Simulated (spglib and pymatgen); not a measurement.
**Hf6Al16Co7 structure problem**

Hf₆Al₁₆Co₇: cubic, a = 11.9938 Å, b = 11.9938 Å, c = 11.9938 Å, α = 90.00°, β = 90.00°, γ = 90.00°.

Question: Give the spacings of the planes (-1 2 0) and (031) and the angle between them.

Answer: d(-1 2 0) = 5.364 Å, d(031) = 3.793 Å, angle between normals 31.9°; both lie in the zone [2 1 -3].

Question: Compute d for (-1 3 3) and (100) and their interplanar angle.

Answer: d(-1 3 3) = 2.752 Å, d(100) = 11.994 Å, angle between normals 103.3°; both lie in the zone [0 1 -1].

Question: Compute d for (2 -1 -1) and (210) and their interplanar angle.

Answer: d(2 -1 -1) = 4.896 Å, d(210) = 5.364 Å, angle between normals 56.8°; both lie in the zone [1 -2 4].

Coordinates from mp-1193847 of the Materials Project (computed, not measured). Analysis: spglib and pymatgen, 0.01 Å.
